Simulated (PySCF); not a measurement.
Gas-phase reaction: 3 SnCl₂ + CCl₄ → 3 SnCl₃ + CCl

Method: PySCF energies plus ideal-gas RRHO corrections (1 bar). † marks an energy on the PBE0/def2-TZVP geometry and frequencies; other levels use their own. CCSD(T) freezes the core. Open shells (unrestricted): SnCl₃ (multiplicity 2), CCl (multiplicity 2); the rest are closed-shell singlets. Spin-orbit splitting is ignored; it lowers the true energy and changes the entropy of CCl. B3LYP is the form with VWN-RPA correlation. Sn: scalar-relativistic def2 core potential, no spin-orbit coupling. SnCl₃: computed as isolated molecules; such fragments, hydroxides, amides, oligomers or adducts are transient or little studied in the gas. CCSD(T) isn't extrapolated to the basis-set limit.

PBE/def2-SVP gives ΔH°(298 K) = 374 kJ.

**Question.** What do CCSD(T)/def2-SVP†, B3LYP/def2-TZVP†, ωB97X-V/def2-TZVP† give?

**Answer.** CCSD(T)/def2-SVP†: 325 kJ; B3LYP/def2-TZVP†: 347 kJ; ωB97X-V/def2-TZVP†: 348 kJ. For scale, ΔH°(298 K) is 374 kJ at this level, 353 kJ at ωB97M-V/def2-TZVP†, and runs from 137 to 556 kJ over the 17 levels computed († marks an energy on the PBE0/def2-TZVP geometry).
